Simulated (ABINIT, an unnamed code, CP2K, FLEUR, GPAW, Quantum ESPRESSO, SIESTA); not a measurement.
## One structure in several programs: CdO (Fm-3m, 2 atoms in the cell)

Self-consistent single point, at a second geometry (lattice scaled by 0.98). First geometry:

```
CELL_PARAMETERS angstrom
      0.00000     2.35000     2.35000
      2.35000     0.00000     2.35000
      2.35000     2.35000     0.00000
ATOMIC_POSITIONS crystal
  Cd 0.00000 0.00000 0.00000
  O  0.50000 0.50000 0.50000
```

Shared settings, as the unnamed code writes them: kpoints.mp_grid.grid = 8 8 8; scf.occupations.method = fermi_dirac; scf.occupations.width = 0.02 eV. Potentials and cutoffs stand in the table.

```json
[
 {"code": "unnamed code", "model": "PBE, default PAW files", "ΔF from the first geometry (meV/atom)": "52.7", "pressure (GPa)": "16.15", "cutoff": "420 eV"},
 {"code": "CP2K", "model": "PBE, GPW, DZVP-MOLOPT-SR-GTH basis, GTH-PBE potentials (GTH_POTENTIALS)", "ΔF from the first geometry (meV/atom)": "65.3", "pressure (GPa)": "19.73", "cutoff": "grid 500 Ry"},
 {"code": "Quantum ESPRESSO", "model": "PBE, PseudoDojo standard norm-conserving (PBE) pseudopotentials", "ΔF from the first geometry (meV/atom)": "52.6", "pressure (GPa)": "16.66", "cutoff": "105 Ry"},
 {"code": "GPAW", "model": "PBE, GPAW PAW datasets PBE (gpaw-data 1.0.1)", "ΔF from the first geometry (meV/atom)": "50.5", "pressure (GPa)": "–", "cutoff": "950 eV"},
 {"code": "SIESTA", "model": "GGA PBE, numerical atomic orbitals DZP, PseudoDojo PBE standard norm-conserving potentials (rewritten from UPF to PSML)", "ΔF from the first geometry (meV/atom)": "32.6", "pressure (GPa)": "12.88", "cutoff": "grid 300 Ry"},
 {"code": "FLEUR", "model": "PBE, all-electron FLAPW (FLEUR), scalar-relativistic valence", "ΔF from the first geometry (meV/atom)": "43.6", "pressure (GPa)": "–", "cutoff": "Kmax 4 1/bohr"},
 {"code": "ABINIT", "model": "PBE, PAW (JTH v2.0 PBE PAW)", "ΔF from the first geometry (meV/atom)": "52.8", "pressure (GPa)": "16.27", "cutoff": "653 eV"}
]
```

For the unnamed code (by 0.5 GPa) and ABINIT (by 0.4 GPa) the energy change implies a higher mean pressure, against the two pressures, than for the other programs: a sign of finite-basis (Pulay) stress.

A dash marks a value that a program does not give, or that is left out as unsure.

No clean gap comes from the unnamed code, CP2K, Quantum ESPRESSO, GPAW, SIESTA and ABINIT: levels at the Fermi energy touch, overlap or are partly filled at this smearing.

The spread over the programs that give each value: ΔF from the first geometry within 32.7 meV/atom; pressure within 6.85 GPa.

CP2K and SIESTA use small atom-centred bases, whose incompleteness enters pressures, forces and empty levels differently from a plane-wave cutoff. FLEUR treats all electrons, but the usual bases taken here (sphere radii, linearisation, local orbitals, empty states) were not tested for convergence, so the values are no reference for the others. The unnamed code's pressure is given at a fixed set of plane waves, as the other plane-wave codes print theirs; with its correction for the finite basis it is 16.70 GPa (the shift of 0.56 GPa shows how far the cutoff is from converged). The pressure of GPAW is left out: its cutoff lies under the one at which its stress was checked. In the pressure, CP2K (by 3.47) and SIESTA (by 3.38) lie more than 1 GPa from the median of the plane-wave programs.

The starting cell has typed, rounded lattice constants, without a prior relaxation at this level. For this run, on top of that: lattice scaled by 0.98.

Left out of this page: Elk (not drawn, or without a comparable value).

Keys are those of the unnamed code.
